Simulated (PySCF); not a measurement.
Gas-phase reaction: 2 BCl + 2 H2O2 + B2O3 = BCl2OH + 3 HBO2

Method: PySCF energies plus ideal-gas RRHO corrections (1 bar). S°(298 K) at PBE0/def2-TZVP differs from the NASA 1993 table for H2O2 (-8 J/mol/K); whether the harmonic model or the table's entry is off was not settled. † marks an energy on the PBE0/def2-TZVP geometry and frequencies. All species are closed-shell singlets. No R ln 2 is added for the mirror-image form of H2O2. BCl2OH: computed as isolated molecules; such fragments, hydroxides, amides, oligomers or adducts are transient or little studied in the gas. The harmonic model lacks anharmonicity and excited electronic states, which grow with temperature; levels with a mode under 35 cm⁻¹ are left out. Internal rotation in H2O2, BCl2OH is treated as a harmonic vibration of one conformer, which makes the entropy rough. Soft modes under 120 cm⁻¹ make the harmonic entropy rough for B2O3.

ΔH° and ΔS° at 298 K: HF/def2-TZVP† -1533 kJ, -141 J/K; M06-2X/def2-TZVP† -1552 kJ, -141 J/K; PBE/def2-TZVP† -1502 kJ, -141 J/K; ωB97M-V/def2-TZVP† -1518 kJ, -141 J/K; ωB97X-V/def2-TZVP† -1520 kJ, -141 J/K.

Question: With the heat capacities included, give log10 K (1 bar) at 1000, 1600, 1800, 2000, 2500 K from HF/def2-TZVP†, M06-2X/def2-TZVP†, PBE/def2-TZVP†, ωB97M-V/def2-TZVP†, ωB97X-V/def2-TZVP†.

Answer: 
```
T (K)  HF/def2-TZVP†  M06-2X/def2-TZVP†  PBE/def2-TZVP†  ωB97M-V/def2-TZVP†  ωB97X-V/def2-TZVP†
-----  -------------  -----------------  --------------  ------------------  ------------------
1000            72.7               73.7            71.1                71.9                72.0
1600            42.8               43.4            41.8                42.3                42.3
1800            37.3               37.8            36.3                36.8                36.9
2000            32.8               33.3            32.0                32.4                32.5
2500            24.9               25.3            24.2                24.6                24.6
```
